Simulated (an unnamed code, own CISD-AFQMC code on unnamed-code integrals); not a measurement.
H3BN, SMILES `[BH-]N` (excited triplet) (charge -1, multiplicity 3). This triplet is an excited state, 1.18 eV above the relaxed singlet at the level frozen-core CCSD(T)/aug-cc-pVTZ // PBE0-D3(BJ)/def2-TZVPD (unnamed code).

Z-matrix (Å, degrees):
```
N
H 1 1.0149
H 1 1.0149 2 109.63
B 1 1.4717 2 118.90 3 -141.54
H 4 1.2165 1 130.53 2 69.00
```
Charge -1, spin multiplicity 3.

Frozen-core energies in aug-cc-pVDZ from the unnamed code at a geometry from PBE0-D3(BJ)/def2-TZVPD; the HF reference has <S^2> = 2.01 and the T1 diagnostic is 0.024.

```tsv
level	energy (Ha)
HF	-80.79346
MP2	-81.06243
CCSD	-81.08660
CCSD(T)	-81.09655
```

Estimate the energies of CCSDT, phaseless AFQMC, CISD trial (own CISD-AFQMC code on the unnamed code integrals; ±0.26 mHa) and CCSDT(Q), and give each level's difference from CCSDT(Q).


| level | energy (Ha) | difference from CCSDT(Q) (mHa) |
|---|---|---|
| MP2 | -81.06243 | 35.76 |
| CCSD | -81.08660 | 11.59 |
| CCSD(T) | -81.09655 | 1.63 |
| CCSDT | -81.09751 | 0.68 |
| phaseless AFQMC, CISD trial (own CISD-AFQMC code on the unnamed code integrals; ±0.26 mHa) | -81.09703 | 1.16 |
| CCSDT(Q) | -81.09819 | 0.00 |
